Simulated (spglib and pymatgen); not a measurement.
**Tl2O structure problem**

```cif
data_O4Tl8
_chemical_formula_sum 'Tl8 O4'
_space_group_name_H-M_alt 'C2/m'
_space_group_IT_number 12
_space_group_name_Hall '-C 2y'
_cell_length_a 6.13217
_cell_length_b 3.54649
_cell_length_c 13.29983
_cell_angle_alpha 90.000
_cell_angle_beta 98.871
_cell_angle_gamma 90.000
loop_
_space_group_symop_operation_xyz
  'x, y, z'
  '-x, -y, -z'
  '-x, y, -z'
  'x, -y, z'
  'x+1/2, y+1/2, z'
  '-x+1/2, -y+1/2, -z'
  '-x+1/2, y+1/2, -z'
  'x+1/2, -y+1/2, z'
loop_
_atom_site_label
_atom_site_type_symbol
_atom_site_symmetry_multiplicity
_atom_site_Wyckoff_symbol
_atom_site_fract_x
_atom_site_fract_y
_atom_site_fract_z
_atom_site_occupancy
Tl1 Tl 4 i 0.12589 0.00000 0.36405 1
Tl2 Tl 4 i 0.21615 0.50000 0.13427 1
O1 O 4 i 0.42155 0.00000 0.24932 1
```

### Question
Treat the ions as point charges Tl +1, O -2: what are the Madelung potentials and the lattice sum per formula unit?

### Answer
Ewald energy -24.27 eV per Tl2O (-2342 kJ/mol). Potentials: Tl (4i at 0.126, 0.000, 0.364) -10.41 V, Tl (4i at 0.216, 0.500, 0.134) -10.35 V, O (4i) 13.89 V (zero of potential: the cell average). This is the point-charge term alone, without repulsion, polarisation or covalency.

Coordinates from mp-551470 of the Materials Project (computed, not measured). (spglib and pymatgen; tolerance 0.01 Å.)
